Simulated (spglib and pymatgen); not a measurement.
The cell below is in an arbitrary setting: basis, origin, orientation and order of atoms are not standard.

```yaml
crystal:
  lattice:
    - [6.67959, -2.01459, 3.84656]
    - [1.75483, -4.61695, 2.78508]
    - [9.81116, 0.07153, -0.55226]
  atoms:
    - { symbol: La, position: [0.53249, 0.60163, 0.69487] }
    - { symbol: La, position: [0.04545, 0.58781, 0.68105] }
    - { symbol: N, position: [0.93194, 0.12620, 0.21944] }
    - { symbol: N, position: [0.02017, 0.13232, 0.68796] }
    - { symbol: N, position: [0.64600, 0.06324, 0.15648] }
    - { symbol: N, position: [0.55777, 0.05712, 0.68796] }
    - { symbol: O, position: [0.47808, 0.71650, 0.18796] }
    - { symbol: O, position: [0.09986, 0.47294, 0.18796] }
    - { symbol: Ta, position: [0.28897, 0.59472, 0.18796] }
    - { symbol: Ta, position: [0.78897, 0.59472, 0.18796] }
```

Problem. What is the symmetry of this crystal? Give space group, standard cell and sites.

Solution. Monoclinic, point group 2/m, Pearson symbol mS20; the primitive cell holds 10 atoms. Sites, in one of the equivalent choices of origin:

Space group C2/m (No. 12); a = 7.967 Å, b = 8.071 Å, c = 5.735 Å, α = 90.00°, β = 133.64°, γ = 90.00°

| atom | site | symmetry | x | y | z |
|---|---|---|---|---|---|
| La | 4i | m | 0.2496 | 0.0000 | 0.5069 |
| Ta | 4e | -1 | 0.2500 | 0.2500 | 0.0000 |
| N | 4h | 2 | 0.5000 | 0.2688 | 0.5000 |
| N | 4i | m | 0.3256 | 0.0000 | 0.0315 |
| O | 4g | 2 | 0.0000 | 0.1891 | 0.0000 |

Structure: Materials Project mp-550514, relaxed with DFT. (spglib and pymatgen; tolerance 0.01 Å.)
